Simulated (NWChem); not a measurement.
C2H2ClFOSi; SMILES Cl[Si@@H]1OC=C1F

```xyz
8

F     -1.3604    -2.1941    -0.0628
C     -0.3529    -1.3222    -0.0381
C      0.9443    -1.4635    -0.4278
O      1.6271    -0.2672    -0.1649
Si     0.1780     0.3491     0.5911
Cl    -0.5115     2.0828    -0.2812
H      1.5185    -2.2977    -0.8651
H      0.3630     0.6017     2.0501
```
Atoms are numbered in this order, from 1.

Computed with NWChem. Geometry: optimised at PBE-D3(BJ)/def2-SVP. Level M06-L/def2-SVP: energy and gradient on several grids; changes count from the extra-fine grid, which is no exact limit either.

### Question
Which is the coarsest grid (coarse; xcoarse; fine; xfine; medium) from which on the energy stays within 100 μHa and each gradient component within 200 μHa/bohr of xfine?

### Answer
fine.
```csv
grid,size of the energy change (μHa),largest change of a gradient component (μHa/bohr),"time, medium = 1 (rough)"
xcoarse,30000,6000,about 1
coarse,500,900,about 1
medium,60,400,about 1
fine,< 10,70,about 1
xfine,< 10,< 30,2
```
